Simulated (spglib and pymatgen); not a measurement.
```cif
data_Ba2Ni18P10
_chemical_formula_sum 'Ba2 Ni18 P10'
_space_group_name_H-M_alt 'P63/mmc'
_space_group_IT_number 194
_space_group_name_Hall '-P 6c 2c'
_cell_length_a 6.46749
_cell_length_b 6.46749
_cell_length_c 10.81923
_cell_angle_alpha 90.000
_cell_angle_beta 90.000
_cell_angle_gamma 120.000
loop_
_atom_site_label
_atom_site_type_symbol
_atom_site_symmetry_multiplicity
_atom_site_Wyckoff_symbol
_atom_site_fract_x
_atom_site_fract_y
_atom_site_fract_z
_atom_site_occupancy
Ba1 Ba 2 a 0.00000 0.00000 0.00000 1
Ni1 Ni 12 k 0.53559 0.07118 0.10754 1
Ni2 Ni 6 h 0.20334 0.40668 0.25000 1
P1 P 6 h 0.35174 0.17587 0.25000 1
P2 P 4 f 0.33333 0.66667 0.06098 1
```

### Question
What layers does a cut along (110) meet, and what is the surface unit cell?

### Answer
Surface mesh 10.819 Å × 11.202 Å, angle 90.0°, area 121.20 Å². The stacking repeats (up to a lateral shift) every 3.234 Å. Layers (atoms within 0.1 Å grouped), per mesh:

```json
[
 {"layer": "1", "height (Å)": "0.00", "atoms": "P6 Ni6 Ba2", "gap to next (Å)": "1.27"},
 {"layer": "2", "height (Å)": "1.27", "atoms": "Ni6", "gap to next (Å)": "0.26"},
 {"layer": "3", "height (Å)": "1.53", "atoms": "P2", "gap to next (Å)": "0.18"},
 {"layer": "4", "height (Å)": "1.71", "atoms": "P2", "gap to next (Å)": "0.26"},
 {"layer": "5", "height (Å)": "1.97", "atoms": "Ni6", "gap to next (Å)": "1.27"}
]
```

Structure: Materials Project mp-3202, relaxed with DFT. By spglib and pymatgen, symprec 0.01 Å.
